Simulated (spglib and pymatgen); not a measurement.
```
NdGaNi
1.0
    7.13171     0.00000     0.00000
    0.00000     4.45581     0.00000
    0.00000     0.00000     7.16156
Nd Ga Ni
4 4 4
Direct
  0.03153   0.25000   0.18966
  0.96847   0.75000   0.81034
  0.46847   0.75000   0.68966
  0.53153   0.25000   0.31034
  0.17120   0.25000   0.58624
  0.82880   0.75000   0.41376
  0.32880   0.75000   0.08624
  0.67120   0.25000   0.91376
  0.80724   0.25000   0.59057
  0.19276   0.75000   0.40943
  0.69276   0.75000   0.09057
  0.30724   0.25000   0.90943
```

### Question
Give the reciprocal lattice vectors (with 2π) and the volume of the Brillouin zone.

### Answer
rows in 1/Å:
```
0.8810  0.0000  0.0000
0.0000  1.4101  0.0000
0.0000  0.0000  0.8773
```

Zone volume 1.090 Å⁻³.

### Question
Reduce the Γ-centred 3×5×3 Monkhorst–Pack mesh by symmetry and time reversal: how many points are left?

### Answer
12 of 45.

Structure: Materials Project mp-1103550, relaxed with DFT. By spglib and pymatgen, symprec 0.01 Å.
